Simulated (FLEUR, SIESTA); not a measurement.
A FLEUR input for a self-consistent single point of MgSiH2O4 (P1, 8 atoms in the cell) (DFT, LDA (Perdew-Zunger), all-electron FLAPW (FLEUR), scalar-relativistic valence):

Input of the input generator:

```
MgSi(HO2)2
&input film=f /
4.2826800000 0.0000000000 0.0000000000
0.0000000000 2.8563300000 -0.0000000000
-0.2636570000 -0.0000000000 4.7703790000
1.8897261246
1.0 1.0 1.0

8
12 0.4941460000 0.4856930000 0.5074500000
14 0.0006700000 0.0162270000 0.0153380000
1 0.0004280000 -0.0063110000 0.5006960000
1 0.5006800000 0.5036830000 -0.0124610000
8 0.8121010000 0.0156560000 0.6746100000
8 0.1943360000 -0.0015490000 0.3174870000
8 0.7404120000 0.4862740000 0.1163960000
8 0.2572250000 0.5003270000 0.8804850000

&comp jspins=1 /
&exco xctyp='pz' /
&kpt div1=5 div2=8 div3=5 gamma=t /
&end /
```

```xml
<?xml version="1.0" encoding="UTF-8" standalone="no"?>
<fleurInput fleurInputVersion="0.39">
   <comment>
      MgSi(HO2)2                                                                                          
   </comment>
   <calculationSetup>
      <cutoffs Kmax="4.7" Gmax="16.4" GmaxXC="16.4" numbands="0"/>
      <scfLoop itmax="60" minDistance="0.00001" maxIterBroyd="15" imix="Anderson" alpha="0.05" precondParam="0.0" spinf="2.0"/>
      <coreElectrons ctail="T" frcor="F" kcrel="0" coretail_lmax="0"/>
      <xcFunctional name="pz" relativisticCorrections="F"/>
      <magnetism jspins="1"/>
      <soc l_soc="F" theta="0.0" phi="0.0" spav="F"/>
      <expertModes spex="0" secvar="F"/>
      <geometryOptimization l_f="T" forcealpha="1.0" forcemix="BFGS" epsdisp="0.00001" epsforce="0.00001"/>
      <ldaU l_linMix="F" mixParam="0.05" spinf="1.0"/>
   </calculationSetup>
   <cell>
      <bzIntegration valenceElectrons="40.0" mode="hist" fermiSmearingEnergy="0.0001">
         <kPointListSelection listName="default-1"/>
         <!-- k-points included here -->
         <xi:include xmlns:xi="http://www.w3.org/2001/XInclude" href="kpts.xml"> </xi:include>
      </bzIntegration>
      <!-- symmetry operations included here -->
      <xi:include xmlns:xi="http://www.w3.org/2001/XInclude" href="sym.xml"> </xi:include>
      <bulkLattice scale="1.0">
         <bravaisMatrix>
            <row-1>    8.0930922793019278     0.0000000000000000     0.0000000000000000</row-1>
            <row-2>    0.0000000000000000     5.3976814214787172     0.0000000000000000</row-2>
            <row-3>   -0.4982395208336621     0.0000000000000000     9.0147098205432226</row-3>
         </bravaisMatrix>
      </bulkLattice>
   </cell>
   <atomSpecies>
      <species name="Magnesium (Mg)" element="Mg" atomicNumber="12">
         <mtSphere radius="2.47" gridPoints="853" logIncrement="0.014"/>
         <atomicCutoffs lmax="10" lnonsphr="8"/>
         <electronConfig flipSpins="F">
            <coreConfig>(1s1/2)</coreConfig>
            <valenceConfig>(2s1/2) (2p1/2) (2p3/2) (3s1/2)</valenceConfig>
         </electronConfig>
         <energyParameters s="3" p="3" d="3" f="4"/>
         <lo type="SCLO" l="0" n="2" eDeriv="0"/>
         <lo type="SCLO" l="1" n="2" eDeriv="0"/>
      </species>
      <species name="Silicon (Si)" element="Si" atomicNumber="14">
         <mtSphere radius="1.73" gridPoints="599" logIncrement="0.019"/>
         <atomicCutoffs lmax="8" lnonsphr="6"/>
         <electronConfig flipSpins="F">
            <coreConfig>(1s1/2) (2s1/2) (2p1/2) (2p3/2)</coreConfig>
            <valenceConfig>(3s1/2) (3p1/2) (3p3/2)</valenceConfig>
            <stateOccupation state="(3p1/2)" spinUp="0.3333333333333" spinDown="0.3333333333333"/>
            <stateOccupation state="(3p3/2)" spinUp="0.6666666666667" spinDown="0.6666666666667"/>
         </electronConfig>
         <energyParameters s="3" p="3" d="3" f="4"/>
      </species>
      <species name="Hydrogen (H)" element="H" atomicNumber="1">
         <mtSphere radius="0.87" gridPoints="301" logIncrement="0.027"/>
         <atomicCutoffs lmax="6" lnonsphr="4"/>
         <electronConfig flipSpins="F">
            <coreConfig></coreConfig>
            <valenceConfig>(1s1/2)</valenceConfig>
            <stateOccupation state="(1s1/2)" spinUp="0.5" spinDown="0.5"/>
         </electronConfig>
         <energyParameters s="1" p="2" d="3" f="4"/>
      </species>
      <species name="Oxygen (O)" element="O" atomicNumber="8">
         <mtSphere radius="1.13" gridPoints="391" logIncrement="0.026"/>
         <atomicCutoffs lmax="6" lnonsphr="4"/>
         <electronConfig flipSpins="F">
            <coreConfig>(1s1/2)</coreConfig>
            <valenceConfig>(2s1/2) (2p1/2) (2p3/2)</valenceConfig>
            <stateOccupation state="(2p1/2)" spinUp="0.6666666666667" spinDown="0.6666666666667"/>
            <stateOccupation state="(2p3/2)" spinUp="1.3333333333333" spinDown="1.3333333333333"/>
         </electronConfig>
         <energyParameters s="2" p="2" d="3" f="4"/>
      </species>
   </atomSpecies>
   <atomGroups>
      <atomGroup species="Magnesium (Mg)">
         <relPos label="                   1">.4941460000 .4856930000 -.4925500000</relPos>
         <force calculate="T" relaxXYZ="TTT"/>
      </atomGroup>
      <atomGroup species="Silicon (Si)">
         <relPos label="                   2">.0006700000 .0162270000 .0153380000</relPos>
         <force calculate="T" relaxXYZ="TTT"/>
      </atomGroup>
      <atomGroup species="Hydrogen (H)">
         <relPos label="                   3">.0004280000 -.0063110000 -.4993040000</relPos>
         <force calculate="T" relaxXYZ="TTT"/>
      </atomGroup>
      <atomGroup species="Hydrogen (H)">
         <relPos label="                   4">-.4993200000 -.4963170000 -.0124610000</relPos>
         <force calculate="T" relaxXYZ="TTT"/>
      </atomGroup>
      <atomGroup species="Oxygen (O)">
         <relPos label="                   5">-.1878990000 .0156560000 -.3253900000</relPos>
         <force calculate="T" relaxXYZ="TTT"/>
      </atomGroup>
      <atomGroup species="Oxygen (O)">
         <relPos label="                   6">.1943360000 -.0015490000 .3174870000</relPos>
         <force calculate="T" relaxXYZ="TTT"/>
      </atomGroup>
      <atomGroup species="Oxygen (O)">
         <relPos label="                   7">-.2595880000 .4862740000 .1163960000</relPos>
         <force calculate="T" relaxXYZ="TTT"/>
      </atomGroup>
      <atomGroup species="Oxygen (O)">
         <relPos label="                   8">.2572250000 -.4996730000 -.1195150000</relPos>
         <force calculate="T" relaxXYZ="TTT"/>
      </atomGroup>
   </atomGroups>
   <output dos="F" band="F" slice="F">
      <checks vchk="F" cdinf="F"/>
      <bandDOS minEnergy="-.5*Htr" maxEnergy="0.5*Htr" sigma="0.015" storeEVData="T"/>
      <vacuumDOS vacdos="F" integ="F" star="F" nstars="0" locx1="0.0" locy1="0.0" locx2="0.0" locy2="0.0" nstm="0" tworkf="0.0"/>
      <unfoldingBand unfoldBand="F" supercellX="1" supercellY="1" supercellZ="1"/>
      <plotting iplot="0" polar="F">
         <plot TwoD="T" vec1="  1.0  0.0  0.0" vec2="  0.0  1.0  0.0" vec3="  0.0  0.0  1.0" zero="  0.0  0.0  0.0" file="plot"/>
      </plotting>
      <chargeDensitySlicing numkpt="0" minEigenval="0.0" maxEigenval="0.0" nnne="0" pallst="F"/>
      <specialOutput eonly="F"/>
      <magneticCircularDichroism mcd="F" energyLo="-10.0" energyUp="0.0"/>
   </output>
  <!-- We include the file relax.xml here to enable relaxations (see documentation) -->
  <xi:include xmlns:xi="http://www.w3.org/2001/XInclude" href="relax.xml"> <xi:fallback/> </xi:include>
</fleurInput>
```

### Question
Translate this input to SIESTA.

### Answer
This is the input that was run; spellings and numerical settings could be chosen otherwise.

```
# files in the folder: Mg.psml Si.psml H.psml O.psml (PseudoDojo LDA standard)
SystemName  MgSi(HO2)2
SystemLabel mgsi(ho2)2

NumberOfAtoms                8
NumberOfSpecies              4
%block ChemicalSpeciesLabel
  1 12 Mg
  2 14 Si
  3 1 H
  4 8 O
%endblock ChemicalSpeciesLabel
LatticeConstant              1.0 Ang
%block LatticeVectors
     4.282680000    0.000000000    0.000000000
     0.000000000    2.856330000    0.000000000
    -0.263657000    0.000000000    4.770379000
%endblock LatticeVectors
AtomicCoordinatesFormat      ScaledCartesian
%block AtomicCoordinatesAndAtomicSpecies
     1.982476447    1.387299487    2.420728824  1
    -0.001174575    0.046349667    0.073168073  2
    -0.130179018   -0.018026299    2.388509684  3
     2.147537652    1.438684863   -0.059443693  3
     3.300103062    0.044718702    3.218145377  4
     0.748571231   -0.004424455    1.514533318  4
     3.140259044    1.388959014    0.555253034  4
     0.869466329    1.429099020    4.200247154  4
%endblock AtomicCoordinatesAndAtomicSpecies

XC.functional                LDA
XC.authors                   PW92
PAO.BasisSize                DZP
PAO.EnergyShift              0.01 Ry
MeshCutoff                   300 Ry
%block kgrid.MonkhorstPack
    5   0   0  0.0
    0   8   0  0.0
    0   0   5  0.0
%endblock kgrid.MonkhorstPack
OccupationFunction           FD
ElectronicTemperature        10 K

MaxSCFIterations             150
SCF.Mixer.Method             Pulay
SCF.Mixer.Weight             0.25
SCF.Mixer.History            6
SCF.DM.Tolerance             1.0E-05
Diag.ParallelOverK           true
WriteForces                  true
```

Basis settings and potentials, where a program has them, do not carry over. This input uses DFT, LDA PW92, numerical atomic orbitals DZP, PseudoDojo LDA standard norm-conserving potentials (rewritten from UPF to PSML). LDA parametrisations can differ slightly between programs.

The starting cell comes from a database of computed structures (which also holds hypothetical and non-ambient phases and stackings), without a prior relaxation at this level. Its atoms were displaced at random from the sites of space group no. 10.
